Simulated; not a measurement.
# S on Ni(111): change of the work function, part 2 of 4

How does S on the fcc site change the work function of Ni(111) as the layer fills?

Plane-wave DFT, PBE, built-in PAW.

So far, work function, upper face (eV): step 2 (the clean slab) 5.07.

### 3. Adsorbate added, k-mesh 4×4×1, coverage 0.111 ML

System of this step: Ni36S (S/Ni(111)). The cell holds 37 atoms: 36 Ni and 1 S. Cell: a = 7.467 Å, b = 7.467 Å, c = 25.933 Å, α = 90.0°, β = 90.0°, γ = 60.0°. Vacuum lies along c.

The clean slab as it ended is repeated in the plane and the adsorbate is set on one face; the cell's size fixes the coverage, and the k-mesh shrinks with it to keep the sampling density about even. Adsorbate and upper layers relax, since the dipole depends on the height.

File input.yaml:

```yaml
crystal:
  lattice:
    - [7.4670476093, 0.0, 0.0]
    - [3.7335238046, 6.4666529209, 0.0]
    - [0.0, 0.0, 25.9333669985]
  atoms:
    - { symbol: Ni, position: [0.0, 0.0, 0.3470432513], spin: 0.7 }
    - { symbol: Ni, position: [0.1111111111, 0.1111111111, 0.4254084303], spin: 0.72 }
    - { symbol: Ni, position: [0.2222222222, 0.2222222222, 0.5035129944], spin: 0.72 }
    - { symbol: Ni, position: [0.0, 0.0, 0.5808334195], spin: 0.7 }
    - { symbol: Ni, position: [0.0, 0.3333333333, 0.3470432513], spin: 0.7 }
    - { symbol: Ni, position: [0.1111111111, 0.4444444444, 0.4254084303], spin: 0.72 }
    - { symbol: Ni, position: [0.2222222222, 0.5555555556, 0.5035129944], spin: 0.72 }
    - { symbol: Ni, position: [0.0, 0.3333333333, 0.5808334195], spin: 0.7 }
    - { symbol: Ni, position: [0.0, 0.6666666667, 0.3470432513], spin: 0.7 }
    - { symbol: Ni, position: [0.1111111111, 0.7777777778, 0.4254084303], spin: 0.72 }
    - { symbol: Ni, position: [0.2222222222, 0.8888888889, 0.5035129944], spin: 0.72 }
    - { symbol: Ni, position: [0.0, 0.6666666667, 0.5808334195], spin: 0.7 }
    - { symbol: Ni, position: [0.3333333333, 0.0, 0.3470432513], spin: 0.7 }
    - { symbol: Ni, position: [0.4444444444, 0.1111111111, 0.4254084303], spin: 0.72 }
    - { symbol: Ni, position: [0.5555555556, 0.2222222222, 0.5035129944], spin: 0.72 }
    - { symbol: Ni, position: [0.3333333333, 0.0, 0.5808334195], spin: 0.7 }
    - { symbol: Ni, position: [0.3333333333, 0.3333333333, 0.3470432513], spin: 0.7 }
    - { symbol: Ni, position: [0.4444444444, 0.4444444444, 0.4254084303], spin: 0.72 }
    - { symbol: Ni, position: [0.5555555556, 0.5555555556, 0.5035129944], spin: 0.72 }
    - { symbol: Ni, position: [0.3333333333, 0.3333333333, 0.5808334195], spin: 0.7 }
    - { symbol: Ni, position: [0.3333333333, 0.6666666667, 0.3470432513], spin: 0.7 }
    - { symbol: Ni, position: [0.4444444444, 0.7777777778, 0.4254084303], spin: 0.72 }
    - { symbol: Ni, position: [0.5555555556, 0.8888888889, 0.5035129944], spin: 0.72 }
    - { symbol: Ni, position: [0.3333333333, 0.6666666667, 0.5808334195], spin: 0.7 }
    - { symbol: Ni, position: [0.6666666667, 0.0, 0.3470432513], spin: 0.7 }
    - { symbol: Ni, position: [0.7777777778, 0.1111111111, 0.4254084303], spin: 0.72 }
    - { symbol: Ni, position: [0.8888888889, 0.2222222222, 0.5035129944], spin: 0.72 }
    - { symbol: Ni, position: [0.6666666667, 0.0, 0.5808334195], spin: 0.7 }
    - { symbol: Ni, position: [0.6666666667, 0.3333333333, 0.3470432513], spin: 0.7 }
    - { symbol: Ni, position: [0.7777777778, 0.4444444444, 0.4254084303], spin: 0.72 }
    - { symbol: Ni, position: [0.8888888889, 0.5555555556, 0.5035129944], spin: 0.72 }
    - { symbol: Ni, position: [0.6666666667, 0.3333333333, 0.5808334195], spin: 0.7 }
    - { symbol: Ni, position: [0.6666666667, 0.6666666667, 0.3470432513], spin: 0.7 }
    - { symbol: Ni, position: [0.7777777778, 0.7777777778, 0.4254084303], spin: 0.72 }
    - { symbol: Ni, position: [0.8888888889, 0.8888888889, 0.5035129944], spin: 0.72 }
    - { symbol: Ni, position: [0.6666666667, 0.6666666667, 0.5808334195], spin: 0.7 }
    - { symbol: S, position: [0.1111111111, 0.1111111111, 0.6529567487] }
magnetization:
  spin_polarized: true
kpoints:
  mp_grid: { grid: [4, 4, 1] }
hamiltonian:
  xc: pbe
scf:
  occupations: { method: fermi_dirac, width: 0.1 }
  convergence: { dr2_threshold: 1.0e-08 }
efield:
  axis: 3
  dipole_correction: true
  ramp_position: 0.97
  ramp_width: 0.06
relax:
  f_tol: 0.02
  max_steps: 60
  constraints:
    - { sites: [0, 1, 4, 5, 8, 9, 12, 13, 16, 17, 20, 21, 24, 25, 28, 29, 32, 33] }
output:
  write_potential: true
  write_density: true
  volumetric_format: npy
```

Command:

```bash
> dft run input.yaml --threads 4 --pin off --max-ram 16384MiB --backend cpu --events-out ev --progress --plain --runs-dir out
```

Numbers of over 12 decimals in the logs are rounded to 6 here.

The log of the run:

```text
[...]
Crystal: 37 atoms, lattice volume = 1252.239 Å³
Basis set: ecut = 420 eV, 24507 PW (Γ), exchange–correlation on 100×100×360 points (8 copies of the dense FFT grid, shifted against one another)
Bands: 408, of which v1, the nominal top of the filled ones, is band 327 counted from 1 (326 counted from 0)
Symmetry: 6 space group operations
k-points: 4 of 16 (time reversal used)
[...]
Starting moments: Σ|m| = 25.56 μB on 36 of 37 sites
[...]
SCF iter   1: F=—  HF=-211089.141472 eV  |F-HF|=—  |Δ(HF+E_count)|=         —  Δρ=2.80e-2 (↑1.13e-2 ↓2.80e-2)  dr2=2.75e1  dr2_m=2.30e0  M=26.881 μB ∫|m|=28.353 μB  β_m=1.00  ethr=3.10e-3  p=-0.000 e·Å  D=-3.11e-7 V/Å  ΔV_dip=0.00 eV  dr2_dipole=2.53e-1  V_vac-E_F(+/−)=7.22/7.22 eV  ⟨swp⟩=8.2  Hψ=15516  notcnv=0  defer=345
[...]
SCF iter  19: F=-211122.900932 eV  HF=-211122.900932 eV  |F-HF|=4.02e-9  |Δ(HF+E_count)|=   5.62e-9  Δρ=1.67e-7 (↑4.97e-8 ↓1.67e-7)  dr2=2.93e-10  dr2_m=7.09e-11  M=23.938 μB ∫|m|=27.458 μB  ethr=1.00e-12  p=-0.076 e·Å  D=-1.10e-2 V/Å  ΔV_dip=0.29 eV  dr2_dipole=4.78e-12  V_vac-E_F(+/−)=5.36/5.07 eV  ⟨swp⟩=6.4  Hψ=18334  notcnv=0
SCF 1 converged in 19 iterations: F = -211122.900932 eV  dr2 = 2.93e-10
[...]
relax step   1: F+E_penalty+E_count = -211122.90093249 eV  Δ(F+E_penalty+E_count) = +0.000e0 eV  max|allowed force component| = 2.755e0 eV/Å  Δτ_max = 0.0000 Å  (19 SCF iters, accepted)
[...]
SCF iter  16: F=-211123.230939 eV  HF=-211123.230939 eV  |F-HF|=1.75e-9  |Δ(HF+E_count)|=   3.81e-9  Δρ=2.76e-7 (↑6.63e-8 ↓2.76e-7)  dr2=1.88e-9  dr2_m=1.92e-10  M=23.694 μB ∫|m|=27.170 μB  ethr=1.00e-12  p=-0.051 e·Å  D=-7.37e-3 V/Å  ΔV_dip=0.19 eV  dr2_dipole=2.91e-10  V_vac-E_F(+/−)=5.26/5.07 eV  ⟨swp⟩=6.0  Hψ=17588  notcnv=0
SCF 2 converged in 16 iterations: F = -211123.230939 eV  dr2 = 1.88e-9
relax step   2: F+E_penalty+E_count = -211123.23093926 eV  Δ(F+E_penalty+E_count) = -3.300e-1 eV  max|allowed force component| = 1.851e0 eV/Å  Δτ_max = 0.1273 Å  (16 SCF iters, accepted)
SCF iter   1: F=—  HF=-211123.443502 eV  |F-HF|=—  |Δ(HF+E_count)|=         —  Δρ=4.06e-3 (↑4.06e-3 ↓2.45e-3)  dr2=3.23e-1  dr2_m=7.96e-2  M=23.211 μB ∫|m|=26.654 μB  β_m=1.00  ethr=3.20e-4  p=-0.051 e·Å  D=-7.37e-3 V/Å  ΔV_dip=0.19 eV  dr2_dipole=6.84e-2  V_vac-E_F(+/−)=5.24/5.05 eV  ⟨swp⟩=5.0  Hψ=8852  notcnv=0  defer=380
[...]
SCF iter  16: F=-211123.419424 eV  HF=-211123.419424 eV  |F-HF|=9.02e-10  |Δ(HF+E_count)|=   6.00e-9  Δρ=6.55e-7 (↑2.00e-7 ↓6.55e-7)  dr2=7.20e-9  dr2_m=7.71e-10  M=23.171 μB ∫|m|=26.564 μB  ethr=1.05e-12  p=-0.022 e·Å  D=-3.16e-3 V/Å  ΔV_dip=0.08 eV  dr2_dipole=1.22e-11  V_vac-E_F(+/−)=5.15/5.07 eV  ⟨swp⟩=6.2  Hψ=19360  notcnv=0
SCF 3 converged in 16 iterations: F = -211123.419424 eV  dr2 = 7.20e-9
relax step   3: F+E_penalty+E_count = -211123.41942386 eV  Δ(F+E_penalty+E_count) = -1.885e-1 eV  max|allowed force component| = 7.346e-1 eV/Å  Δτ_max = 0.1942 Å  (16 SCF iters, accepted)
[...]
relax step   4: F+E_penalty+E_count = -211123.43920833 eV  Δ(F+E_penalty+E_count) = -1.978e-2 eV  max|allowed force component| = 9.752e-2 eV/Å  Δτ_max = 0.0511 Å  (16 SCF iters, accepted)
SCF iter   1: F=—  HF=-211123.440367 eV  |F-HF|=—  |Δ(HF+E_count)|=         —  Δρ=1.34e-4 (↑1.34e-4 ↓1.26e-4)  dr2=5.36e-4  dr2_m=7.27e-5  M=23.291 μB ∫|m|=26.707 μB  β_m=1.00  ethr=1.05e-6  p=-0.031 e·Å  D=-4.49e-3 V/Å  ΔV_dip=0.12 eV  dr2_dipole=9.10e-5  V_vac-E_F(+/−)=5.19/5.07 eV  ⟨swp⟩=3.1  Hψ=5712  notcnv=0  defer=380
[...]
SCF iter  11: F=-211123.439890 eV  HF=-211123.439890 eV  |F-HF|=2.88e-9  |Δ(HF+E_count)|=  8.73e-10  Δρ=3.78e-7 (↑1.24e-7 ↓3.78e-7)  dr2=2.28e-9  dr2_m=3.57e-10  M=23.286 μB ∫|m|=26.700 μB  ethr=1.00e-12  p=-0.030 e·Å  D=-4.38e-3 V/Å  ΔV_dip=0.11 eV  dr2_dipole=1.10e-11  V_vac-E_F(+/−)=5.18/5.07 eV  ⟨swp⟩=6.1  Hψ=20287  notcnv=0
SCF 5 converged in 11 iterations: F = -211123.439890 eV  dr2 = 2.28e-9
relax step   5: F+E_penalty+E_count = -211123.43989032 eV  Δ(F+E_penalty+E_count) = -6.820e-4 eV  max|allowed force component| = 9.533e-3 eV/Å  Δτ_max = 0.0036 Å  (11 SCF iters, accepted)
NSCF: frozen V_eff on 4 k-points
[...]
SCF converged after 11 iterations
Magnetization: 23.2859 μB (338.6430 up, 315.3570 down)
Absolute magnetization: 26.7271 μB (∫|ρ↑−ρ↓|, with the PAW one-centre terms)
[...]
Per-site moments (μB) at R_I (Å): [(0.707357, 1.026719), (0.742956, 1.024064), (0.704520, 1.022849), (0.431942, 0.881389), (0.707357, 1.026719), (0.713346, 1.023588), (0.712784, 1.014378), (0.431942, 0.881389), (0.709025, 1.026719), (0.713346, 1.023588), (0.704520, 1.022849), (0.726648, 1.009358), (0.707357, 1.026719), (0.713346, 1.023588), (0.712784, 1.014378), (0.431942, 0.881389), (0.698753, 1.026719), (0.726562,  [...]
Free energy (F): -211123.439890 eV
[...]
Internal energy: -211121.340814 eV  (E = F + TS)
E sigma→0 (E₀):  -211122.390352 eV
Entropy (-TS):   -2.099076 eV (-56.732 meV/atom)
Fermi energy:    2.380846 eV
Dipole field:    D = -0.004379 V/Å  (p = -0.030305 e·Å, saw-weighted, corrected)
Work function:   Φ+ = 5.1847 eV   Φ− = 5.0712 eV
[...]
--- Forces (eV/Å), atoms counted from 1 ---
  atom   1  Ni     0.00134612     0.00077718     0.13835875
  atom   2  Ni     0.00000000     0.00000000    -0.12787953
  atom   3  Ni    -0.00408008    -0.00235563     0.00491320
  atom   4  Ni     0.00248547     0.00143498     0.00953293
  atom   5  Ni     0.00000000    -0.00155436     0.13835875
  atom   6  Ni    -0.02132269     0.00732916    -0.11866589
  atom   7  Ni    -0.00074402     0.00042956    -0.00239535
  atom   8  Ni     0.00000000    -0.00286997     0.00953293
  atom   9  Ni     0.01481156    -0.00855146     0.16506390
  atom  10  Ni    -0.01700858     0.01480141    -0.11866589
  atom  11  Ni    -0.00000000     0.00471127     0.00491320
  atom  12  Ni     0.00180861    -0.00104420    -0.00372202
  atom  13  Ni    -0.00134612     0.00077718     0.13835875
  atom  14  Ni    -0.00431411    -0.02213057    -0.11866589
  atom  15  Ni     0.00000000    -0.00085912    -0.00239535
  atom  16  Ni    -0.00248547     0.00143498     0.00953293
  atom  17  Ni    -0.00349145    -0.00201579     0.14038955
  atom  18  Ni     0.00000000     0.00000000    -0.16866526
  atom  19  Ni     0.00074402     0.00042956    -0.00239535
  atom  20  Ni    -0.00111889    -0.00064599    -0.00359434
  atom  21  Ni    -0.00000000     0.00403157     0.14038955
  atom  22  Ni     0.01700858     0.01480141    -0.11866589
  atom  23  Ni    -0.00363483     0.00209857    -0.00102821
  atom  24  Ni    -0.00000000     0.00129199    -0.00359434
  atom  25  Ni    -0.00000000     0.01710291     0.16506390
  atom  26  Ni     0.00431411    -0.02213057    -0.11866589
  atom  27  Ni     0.00408008    -0.00235563     0.00491320
  atom  28  Ni    -0.00000000     0.00208840    -0.00372202
  atom  29  Ni     0.00349145    -0.00201579     0.14038955
  atom  30  Ni     0.02132269     0.00732916    -0.11866589
  atom  31  Ni     0.00000000    -0.00419714    -0.00102821
  atom  32  Ni     0.00111889    -0.00064599    -0.00359434
  atom  33  Ni    -0.01481156    -0.00855146     0.16506390
  atom  34  Ni     0.00000000     0.00000000    -0.32518059
  atom  35  Ni     0.00363483     0.00209857    -0.00102821
  atom  36  Ni    -0.00180861    -0.00104420    -0.00372202
  atom  37  S     -0.00000000     0.00000000    -0.00882842
  max |Σ_I F_I| component: 6.11e-6 eV/Å
--- Band table (eV; the first three rows and the last of 8) ---
  k-point 0 ↑: bands = [... 323 lower, 1.6089, 1.6089, 1.6094, 1.6174, 1.6205, 1.6205, 1.6322, 1.6322, ... 77 higher]
  k-point 1 ↑: bands = [... 323 lower, 1.6906, 1.7043, 1.7225, 1.7396, 1.7474, 1.7532, 1.7575, 1.7667, ... 77 higher]
  k-point 2 ↑: bands = [... 323 lower, 1.7539, 1.7561, 1.7644, 1.7692, 1.7703, 1.8242, 1.8286, 1.8300, ... 77 higher]
  k-point 3 ↓: bands = [... 323 lower, 2.5498, 2.5637, 2.5799, 2.5965, 2.6062, 2.6257, 2.6449, 2.6587, ... 77 higher]
--- Relaxed structure (5 steps of the walk, 5 accepted, 0 SCFs on fresh bases) ---
  F+E_penalty+E_count = -211123.43989032 eV   max|allowed force component| = 9.533e-3 eV/Å
  atoms:
    - { symbol: Ni, position: [1.1111113280699718e-11, 1.1111113280699722e-11, 0.347043] }
    - { symbol: Ni, position: [0.111111, 0.111111, 0.425408] }
    - { symbol: Ni, position: [0.221803, 0.221803, 0.503617] }
    - { symbol: Ni, position: [-0.00387436, -0.00387436, 0.583228] }
    - { symbol: Ni, position: [1.1111084274872951e-11, 0.333333, 0.347043] }
    - { symbol: Ni, position: [0.111111, 0.444444, 0.425408] }
    - { symbol: Ni, position: [0.222101, 0.555616, 0.503426] }
    - { symbol: Ni, position: [-0.00387436, 0.341082, 0.583228] }
    - { symbol: Ni, position: [-2.2222224060897133e-11, 0.666667, 0.347043] }
    - { symbol: Ni, position: [0.111111, 0.777778, 0.425408] }
    - { symbol: Ni, position: [0.221803, 0.889727, 0.503617] }
    - { symbol: Ni, position: [-0.000901802, 0.667118, 0.580233] }
    - { symbol: Ni, position: [0.333333, 1.1111113280699722e-11, 0.347043] }
    - { symbol: Ni, position: [0.444444, 0.111111, 0.425408] }
    - { symbol: Ni, position: [0.555616, 0.222101, 0.503426] }
    - { symbol: Ni, position: [0.341082, -0.00387436, 0.583228] }
    - { symbol: Ni, position: [0.333333, 0.333333, 0.347043] }
    - { symbol: Ni, position: [0.444444, 0.444444, 0.425408] }
    - { symbol: Ni, position: [0.555616, 0.555616, 0.503426] }
    - { symbol: Ni, position: [0.335209, 0.335209, 0.580807] }
    - { symbol: Ni, position: [0.333333, 0.666667, 0.347043] }
    - { symbol: Ni, position: [0.444444, 0.777778, 0.425408] }
    - { symbol: Ni, position: [0.555025, 0.889154, 0.503507] }
    - { symbol: Ni, position: [0.335209, 0.662916, 0.580807] }
    - { symbol: Ni, position: [0.666667, -2.2222204306928902e-11, 0.347043] }
    - { symbol: Ni, position: [0.777778, 0.111111, 0.425408] }
    - { symbol: Ni, position: [0.889727, 0.221803, 0.503617] }
    - { symbol: Ni, position: [0.667118, -0.000901802, 0.580233] }
    - { symbol: Ni, position: [0.666667, 0.333333, 0.347043] }
    - { symbol: Ni, position: [0.777778, 0.444444, 0.425408] }
    - { symbol: Ni, position: [0.889154, 0.555025, 0.503507] }
    - { symbol: Ni, position: [0.662916, 0.335209, 0.580807] }
    - { symbol: Ni, position: [0.666667, 0.666667, 0.347043] }
    - { symbol: Ni, position: [0.777778, 0.777778, 0.425408] }
    - { symbol: Ni, position: [0.889154, 0.889154, 0.503507] }
    - { symbol: Ni, position: [0.667118, 0.667118, 0.580233] }
    - { symbol: S, position: [0.111111, 0.111111, 0.642389] }
```

Elapsed: 28 min, on 4 threads of Arm Neoverse V1, shared host; peak memory 9.8 GiB; 1.8 h of CPU time.

The steps of the relaxation:

```
step  energy less that of the first step (eV)  largest force component (eV/Å)
   1                                   0.0000                          2.7549
   2                                  -0.3300                          1.8511
   3                                  -0.5185                          0.7346
   4                                  -0.5383                          0.0975
   5                                  -0.5390                          0.0095
```

Forces are held to the 6 operations that the run works with; a distortion that breaks them can't arise in this run.

The atoms that moved most (Å):

| atom | dx | dy | dz | length |
| --- | --- | --- | --- | --- |
| S37 | 0.000 | 0.000 | -0.274 | 0.274 |
| Ni8 | 0.000 | 0.050 | 0.062 | 0.080 |
| Ni16 | 0.043 | -0.025 | 0.062 | 0.080 |
| Ni4 | -0.043 | -0.025 | 0.062 | 0.080 |
| Ni32 | -0.021 | 0.012 | -0.001 | 0.024 |
| Ni24 | 0.000 | -0.024 | -0.001 | 0.024 |
| Ni20 | 0.021 | 0.012 | -0.001 | 0.024 |
| Ni12 | -0.005 | 0.003 | -0.016 | 0.017 |

The relaxed structure:

```xyz
37
Lattice="7.4670 0.0000 0.0000 3.7335 6.4667 0.0000 0.0000 0.0000 25.9334" Properties=species:S:1:pos:R:3
Ni    0.0000    0.0000    9.0000
Ni    1.2445    0.7185   11.0323
Ni    2.4843    1.4343   13.0605
Ni   -0.0434   -0.0251   15.1251
Ni    1.2445    2.1556    9.0000
Ni    2.4890    2.8741   11.0323
Ni    3.7328    3.5930   13.0555
Ni    1.2445    2.2057   15.1251
Ni    2.4890    4.3111    9.0000
Ni    3.7335    5.0296   11.0323
Ni    4.9780    5.7536   13.0605
Ni    2.4840    4.3140   15.0474
Ni    2.4890    0.0000    9.0000
Ni    3.7335    0.7185   11.0323
Ni    4.9780    1.4362   13.0555
Ni    2.5324   -0.0251   15.1251
Ni    3.7335    2.1556    9.0000
Ni    4.9780    2.8741   11.0323
Ni    6.2232    3.5930   13.0555
Ni    3.7545    2.1677   15.0623
Ni    4.9780    4.3111    9.0000
Ni    6.2225    5.0296   11.0323
Ni    7.4641    5.7499   13.0576
Ni    4.9780    4.2868   15.0623
Ni    4.9780    0.0000    9.0000
Ni    6.2225    0.7185   11.0323
Ni    7.4717    1.4343   13.0605
Ni    4.9780   -0.0058   15.0474
Ni    6.2225    2.1556    9.0000
Ni    7.4670    2.8741   11.0323
Ni    8.7116    3.5892   13.0576
Ni    6.2015    2.1677   15.0623
Ni    7.4670    4.3111    9.0000
Ni    8.7116    5.0296   11.0323
Ni    9.9590    5.7499   13.0576
Ni    7.4721    4.3140   15.0474
S     1.2445    0.7185   16.6593
```

This step gave:

- energy at zero smearing: -211122.3904 eV
- total moment: 23.29 μB
- work function, upper face: 5.185 eV
- work function, lower face: 5.071 eV
- dipole along the normal: -0.03030 e·Å
- step between the vacuum levels: 0.1135 eV

Running mean over 2.032 Å of the planar mean; the ramp of the sawtooth is left out. Electron's electrostatic potential energy less the Fermi level against z:

```csv
z (Å),electron's electrostatic potential energy less the Fermi level (eV)
3.5,5.07
4.0,5.07
4.5,5.07
5.0,5.07
5.5,5.06
6.0,5.02
6.5,4.89
7.0,4.38
7.5,2.27
8.0,-3.19
8.5,-8.40
9.0,-10.0
9.5,-10.3
10.0,-10.3
10.5,-10.4
11.0,-10.4
11.5,-10.4
12.0,-10.5
12.5,-10.4
13.0,-10.4
13.5,-10.4
14.0,-10.5
14.5,-10.4
15.0,-10.3
15.5,-9.41
16.0,-5.21
16.5,0.249
17.0,2.98
17.5,3.98
18.0,4.68
18.5,5.06
19.0,5.16
19.5,5.18
20.0,5.18
20.5,5.18
21.0,5.18
21.5,5.18
22.0,5.18
22.5,5.18
```

Site moment by element, in μB:

| element | atoms | mean | spread (r.m.s.) | least | largest |
| --- | --- | --- | --- | --- | --- |
| Ni | 36 | 0.685 | 0.078 | 0.432 | 0.743 |
| S | 1 | 0.046 | 0.000 | 0.046 | 0.046 |

The atoms farthest from the mean of their element:

```csv
atom,"x, y, z (Å)",site moment (μB)
Ni8,"1.24, 2.21, 15.13",0.432
Ni16,"2.53, -0.03, 15.13",0.432
Ni4,"-0.04, -0.03, 15.13",0.432
Ni2,"1.24, 0.72, 11.03",0.743
Ni12,"2.48, 4.31, 15.05",0.727
Ni36,"7.47, 4.31, 15.05",0.727
Ni28,"4.98, -0.01, 15.05",0.727
Ni18,"4.98, 2.87, 11.03",0.727
```

The relaxation took 5 steps and lowered the energy by 0.54 eV; the largest force on the free atoms ends at 0.0095 eV/Å.

The covered face has 5.18 eV, +0.11 eV against the clean one; the bare back face has moved by -0.01 eV, a measure of how thin the slab is.

(Part 2 of 4 ends here.)

[Logs are printed without paths, hosts, clocks, repeated set-up lines and the standing remarks that a program may print on its own settings, such as how far it seeks lower states.]

[Hosts, paths, dates, database ids (printed as entryN), source tags and the programs' standing remarks are cut or masked in the printed files.]

[Maps of the electrostatic potential energy from the program leave out the sawtooth potential of an applied field or a dipole correction, so their vacuum need not be flat; planar profiles and work functions include it.]
